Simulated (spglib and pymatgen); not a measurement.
# Ca$_{2}$(TlPb)$_{3}$ in Pmmm

Space group Pmmm (No. 47); a = 4.8499 Å, b = 4.8656 Å, c = 9.8241 Å, α = β = γ = 90.00°

```tsv
atom	site	symmetry	x	y	z
Ca	2q	mm2	0.0000	0.0000	0.2509
Tl	1d	mmm	0.5000	0.0000	0.5000
Tl	1e	mmm	0.0000	0.5000	0.0000
Tl	1g	mmm	0.0000	0.5000	0.5000
Pb	2t	mm2	0.5000	0.5000	0.2519
Pb	1b	mmm	0.5000	0.0000	0.0000
```

The cell is strained by +3 % along [100]; perpendicular directions and fractional coordinates are kept.

**Question.** Give the symmetry of the changed crystal and its independent sites.

**Answer.** Orthorhombic, point group mmm (order 8, from 8), Pearson symbol oP8. (No energy is implied.) Sites in one of the equivalent settings:

Space group Pmmm (No. 47); a = 4.8656 Å, b = 4.9954 Å, c = 9.8241 Å, α = β = γ = 90.00°

| atom | site | symmetry | x | y | z |
|---|---|---|---|---|---|
| Ca | 2q | mm2 | 0.0000 | 0.0000 | 0.2509 |
| Tl | 1g | mmm | 0.0000 | 0.5000 | 0.5000 |
| Tl | 1b | mmm | 0.5000 | 0.0000 | 0.0000 |
| Tl | 1d | mmm | 0.5000 | 0.0000 | 0.5000 |
| Pb | 2t | mm2 | 0.5000 | 0.5000 | 0.2519 |
| Pb | 1e | mmm | 0.0000 | 0.5000 | 0.0000 |

Structure: Materials Project mp-1227788, relaxed with DFT. By spglib and pymatgen, symprec 0.01 Å.
